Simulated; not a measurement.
ZrOBr, SMILES [O]=[Zr][Br] (connectivity only; charge and spin as stated), neutral, multiplicity 2.

Coordinates come from a PBE0-D3(BJ)/def2-TZVP optimisation. The multiplicity is an assumed one; other spin states were not compared. The def2 effective core potentials stand for the cores of Zr; spin–orbit coupling is left out.

Two levels are set side by side: PBE/def2-TZVPD and CAM-B3LYP/def2-TZVPD. Energy differences of separate SCF runs at the same geometry; the states with an electron removed or added have multiplicity 1 and 1. Differences are taken from unrounded values.

```
quantity                         CAM-B3LYP   PBE  PBE minus CAM-B3LYP
-------------------------------  ---------  ----  -------------------
vertical ionisation energy (eV)       7.41  7.15                -0.26
vertical electron affinity (eV)       1.46  1.34                -0.11
```
